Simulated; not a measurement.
# Direct or indirect: BP (F-43m)

```xyz
2
Lattice="0.0000 2.2690 2.2690 2.2690 0.0000 2.2690 2.2690 2.2690 0.0000" Properties=species:S:1:pos:R:3 pbc="T T T"
P     3.4035    3.4035    3.4035
B     0.0000    0.0000    0.0000
```

Method: PBE, independent particles, without spin-orbit coupling, line width 0.1 eV (Gaussian). The band structure gives a fundamental gap of 1.24 eV. The spectrum of vertical transitions near the edge:

```csv
E (eV),"Im ε, E ∥ xyz"
0.78,0.00
0.96,0.00
1.14,0.00
1.32,0.00
1.50,0.00
1.68,0.00
1.86,0.00
2.04,0.00
2.22,0.00
2.40,0.00
2.58,0.00
2.76,0.00
2.94,0.00
3.12,0.00
3.30,0.09
3.48,1.79
3.66,3.37
3.84,4.26
4.02,4.96
4.20,5.78
4.38,6.61
4.56,7.62
```

**Question.** Is the gap direct or indirect, and about where do vertical transitions set in?

**Answer.** Indirect, by the band path, whose least direct gap is 3.40 eV. The curves fit this: they stay near zero above 1.24 eV and rise only from about 3.4 eV, though a forbidden direct transition would look alike. Lines are broadened by 0.1 eV, which spreads the edge, and phonons, which would give weak absorption from the fundamental gap up, are left out.

What the underlying runs cost (PBE, BP, 2 atoms, k-mesh 9×9×9, cutoff 420 eV), all on 4 threads of AMD EPYC (Zen 3), shared host:

| run | dense mesh | wall time |
| --- | --- | --- |
| SCF and bands | – | 1.8 s |
| SCF and optical response | 8×8×8 | 5 s |

[Logs are printed without paths, hosts, clocks, repeated set-up lines and the standing remarks that a program may print on its own settings, such as how far it seeks lower states.]
